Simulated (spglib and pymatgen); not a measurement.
Film: Sr(Li2P)2, R-3m, hexagonal axes (No. 166), a = b = 4.2738 Å, c = 23.5340 Å, α = β = 90.00°, γ = 120.00°.

Substrate: TiO2, P4₂/mnm (No. 136), a = b = 4.5998 Å, c = 2.9592 Å, α = β = γ = 90.00°; face (100).

Problem. Find a small coincidence cell for low-index faces of Sr(Li2P)2 on TiO2 (100), and its misfit.

Solution. This is not unique; one that fits is lattice matching after Zur and McGill, cells up to 250 Å², about 3 % in length and 1 % in angle, strain as put on the film; geometry alone, chemistry at the interface ignored.

```
film face  film meshes  substrate meshes  area (Å²)  side 1 (Å)  side 2 (Å)  angle (°)  strain 1 (%)  strain 2 (%)
---------  -----------  ----------------  ---------  ----------  ----------  ---------  ------------  ------------
(001)                7                 8      108.9        7.50       14.99       75.7          +1.3          -2.7
(100)             none                 –          –           –           –          –             –             –
(110)                4                17      231.4        7.50       30.95       85.8          +1.3          -1.7
(012)                7                18      245.0        9.20       27.03       80.2          -0.7          +0.4
```

TiO2: Structure: Materials Project mp-2657, relaxed with DFT.

The structure is the DFT-relaxed one (GGA, GGA+U or r2SCAN) of Materials Project entry mp-570097. Worked out with spglib and pymatgen to 0.01 Å.
